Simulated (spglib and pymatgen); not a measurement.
# CdPd3 in I4/mmm

Space group I4/mmm (No. 139); a = b = 4.0082 Å, c = 7.9573 Å, α = β = γ = 90.00°

```csv
atom,site,symmetry,x,y,z
Cd,2a,4/mmm,0.0000,0.0000,0.0000
Pd,4d,-4m2,0.0000,0.5000,0.2500
Pd,2b,4/mmm,0.0000,0.0000,0.5000
```

In a 2×2×2 supercell of the conventional cell, repeated periodically, the Pd atom at (0.0000, 0.0000, 0.5000) of the first cell is removed; no atom relaxes.

### Question
What space group results, and how do the sites split?

### Answer
Tetragonal, point group 4/mmm (order 16, from 16), Pearson symbol tP63. Sites in one of the equivalent settings:

Space group P4/mmm (No. 123); a = 8.016 Å, b = 8.016 Å, c = 15.915 Å, α = 90.00°, β = 90.00°, γ = 90.00°

| atom | site | symmetry | x | y | z |
|---|---|---|---|---|---|
| Cd | 2g | 4mm | 0.0000 | 0.0000 | 0.2500 |
| Cd | 4i | 2mm. | 0.0000 | 0.5000 | 0.2500 |
| Cd | 2h | 4mm | 0.5000 | 0.5000 | 0.2500 |
| Pd | 8s | .m. | 0.0000 | 0.2500 | 0.1250 |
| Pd | 8s | .m. | 0.0000 | 0.2500 | 0.3750 |
| Pd | 8t | .m. | 0.2500 | 0.5000 | 0.1250 |
| Pd | 8t | .m. | 0.2500 | 0.5000 | 0.3750 |
| Pd | 8r | ..m | 0.2500 | 0.2500 | 0.2500 |
| Cd | 4j | m.2m | 0.2500 | 0.2500 | 0.0000 |
| Cd | 4k | m.2m | 0.2500 | 0.2500 | 0.5000 |
| Pd | 1b | 4/mmm | 0.0000 | 0.0000 | 0.5000 |
| Pd | 2f | mmm. | 0.0000 | 0.5000 | 0.0000 |
| Pd | 2e | mmm. | 0.0000 | 0.5000 | 0.5000 |
| Pd | 1c | 4/mmm | 0.5000 | 0.5000 | 0.0000 |
| Pd | 1d | 4/mmm | 0.5000 | 0.5000 | 0.5000 |

The structure is the DFT-relaxed one (GGA, GGA+U or r2SCAN) of Materials Project entry mp-865985. Analysis: spglib and pymatgen, 0.01 Å.
